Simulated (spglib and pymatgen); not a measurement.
**Ca₂Ta₂O₇ structure problem**

Space group Fd-3m, origin choice 1 (No. 227); a = 10.4488 Å, b = 10.4488 Å, c = 10.4488 Å, α = 90.00°, β = 90.00°, γ = 90.00°

| atom | site | symmetry | x | y | z |
|---|---|---|---|---|---|
| Ca | 16d | .-3m | 0.6250 | 0.6250 | 0.6250 |
| Ta | 16c | .-3m | 0.1250 | 0.1250 | 0.1250 |
| O | 48f | 2.mm | 0.0000 | 0.0000 | 0.1924 |
| O | 8b | -43m | 0.5000 | 0.5000 | 0.5000 |

### Question
List the strongest reflections for Cu Kα1 radiation (λ = 1.54056 Å).

### Answer
Simulated powder pattern, Cu Kα1, λ = 1.54056 Å (kinematic, ideal powder, no thermal factors, no anomalous dispersion; the 30 strongest lines at most, above 1 %, up to 2θ = 90°):

```json
[
 {"2θ (°)": "14.67", "d (Å)": "6.033", "I/Imax (%)": "57", "hkl": "(111)"},
 {"2θ (°)": "28.30", "d (Å)": "3.150", "I/Imax (%)": "40", "hkl": "(311)"},
 {"2θ (°)": "29.59", "d (Å)": "3.016", "I/Imax (%)": "100", "hkl": "(222)"},
 {"2θ (°)": "34.30", "d (Å)": "2.612", "I/Imax (%)": "33", "hkl": "(400)"},
 {"2θ (°)": "37.49", "d (Å)": "2.397", "I/Imax (%)": "7.4", "hkl": "(331)"},
 {"2θ (°)": "45.05", "d (Å)": "2.011", "I/Imax (%)": "14", "hkl": "(333)+(511)"},
 {"2θ (°)": "49.29", "d (Å)": "1.847", "I/Imax (%)": "46", "hkl": "(440)"},
 {"2θ (°)": "51.71", "d (Å)": "1.766", "I/Imax (%)": "13", "hkl": "(531)"},
 {"2θ (°)": "57.82", "d (Å)": "1.593", "I/Imax (%)": "6.6", "hkl": "(533)"},
 {"2θ (°)": "58.55", "d (Å)": "1.575", "I/Imax (%)": "44", "hkl": "(622)"},
 {"2θ (°)": "61.43", "d (Å)": "1.508", "I/Imax (%)": "11", "hkl": "(444)"},
 {"2θ (°)": "63.53", "d (Å)": "1.463", "I/Imax (%)": "8.9", "hkl": "(551)+(711)"},
 {"2θ (°)": "68.98", "d (Å)": "1.360", "I/Imax (%)": "11", "hkl": "(731)+(553)"},
 {"2θ (°)": "72.28", "d (Å)": "1.306", "I/Imax (%)": "6.9", "hkl": "(800)"},
 {"2θ (°)": "74.23", "d (Å)": "1.277", "I/Imax (%)": "1.1", "hkl": "(733)"},
 {"2θ (°)": "79.35", "d (Å)": "1.207", "I/Imax (%)": "4.3", "hkl": "(751)+(555)"},
 {"2θ (°)": "79.98", "d (Å)": "1.199", "I/Imax (%)": "18", "hkl": "(662)"},
 {"2θ (°)": "82.50", "d (Å)": "1.168", "I/Imax (%)": "16", "hkl": "(840)"},
 {"2θ (°)": "84.38", "d (Å)": "1.147", "I/Imax (%)": "4.7", "hkl": "(753)+(911)"},
 {"2θ (°)": "89.37", "d (Å)": "1.095", "I/Imax (%)": "4.0", "hkl": "(931)"}
]
```

Structure: Materials Project mp-14026, relaxed with DFT. Analysis: spglib and pymatgen, 0.01 Å.
